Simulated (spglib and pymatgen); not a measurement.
## La2GeS5: a form to analyse

La₂GeS₅: monoclinic, a = 7.6887 Å, b = 12.7830 Å, c = 7.9528 Å, α = 90.00°, β = 101.33°, γ = 90.00°.

Q: Give the spacings of the planes (203) and (2 -1 0) and the angle between them.

A: d(203) = 1.967 Å, d(2 -1 0) = 3.616 Å, angle between normals 50.0°; both lie in the zone [3 6 -2].

Q: Give the spacings of the planes (2 -2 1) and (012) and the angle between them.

A: d(2 -2 1) = 2.832 Å, d(012) = 3.729 Å, angle between normals 68.9°; both lie in the zone [-5 -4 2].

Q: Compute d for (132) and (302) and their interplanar angle.

A: d(132) = 2.566 Å, d(302) = 1.945 Å, angle between normals 43.5°; both lie in the zone [6 4 -9].

Structure: Materials Project mp-622086, relaxed with DFT. Analysis: spglib and pymatgen, 0.01 Å.
